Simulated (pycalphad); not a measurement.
All values are pycalphad results on the COST 507 light-alloy database (1999) (1 atm), not direct measurements. The data set is of 1999 and partly superseded. Diffusion is slow at the low end, where real alloys seldom reach equilibrium.

Molar enthalpy of Cu-0.46Cr (at.%) in equilibrium (SER reference):

```tsv
T (K)	H (kJ/mol)	phases
2250	70.87	liquid
2100	66.15	liquid
1950	61.43	liquid
1800	56.71	liquid
1650	52.00	liquid
1500	47.28	liquid
1425	44.93	liquid
1350	29.51	fcc
1275	27.28	fcc
1200	24.90	fcc + bcc
1050	20.35	fcc + bcc
900	16.02	fcc + bcc
750	11.84	fcc + bcc
600	7.77	fcc + bcc
```

Cooling from 1425 K to 1350 K, across the freezing range, releases 15.4 kJ/mol, or 243 J/g. The slope is 31 J/(mol K) in the liquid and 30 J/(mol K) just below the solidus, where it includes any heat of precipitation. Liquidus 1355 K, solidus 1353 K. Changes were sought between steps of 75 K, so a narrower field can be missed.
